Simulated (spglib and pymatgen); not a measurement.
Space group C2/m (No. 12); a = 11.150 Å, b = 4.486 Å, c = 4.677 Å, α = γ = 90.00°, β = 110.62°

| atom | site | symmetry | x | y | z |
|---|---|---|---|---|---|
| Ce | 4i | m | 0.1327 | 0.0000 | 0.3580 |
| Al | 4i | m | 0.4153 | 0.0000 | 0.1725 |
| Co | 4i | m | 0.3176 | 0.5000 | 0.1444 |

**Question.** Which reflections appear in the electron diffraction pattern down [101]?

**Answer.** one of each Friedel pair, out to 0.99 1/Å (kinematic intensities, thin crystal, no double diffraction; above 0.5 % of the strongest):

| hkl | g (1/Å) | d (Å) | I (%) |
|---|---|---|---|
| 2 0 -2 | 0.429 | 2.333 | 79 |
| 020 | 0.446 | 2.243 | 100 |
| 2 2 -2 | 0.618 | 1.617 | 37 |
| 2 -2 -2 | 0.618 | 1.617 | 37 |
| 4 0 -4 | 0.857 | 1.166 | 5.8 |
| 040 | 0.892 | 1.122 | 22 |
| 4 2 -4 | 0.966 | 1.035 | 4.2 |
| 4 -2 -4 | 0.966 | 1.035 | 4.2 |
| 2 4 -2 | 0.989 | 1.011 | 12 |
| 2 -4 -2 | 0.989 | 1.011 | 12 |

Coordinates from mp-571542 of the Materials Project (computed, not measured). Worked out with spglib and pymatgen to 0.01 Å.
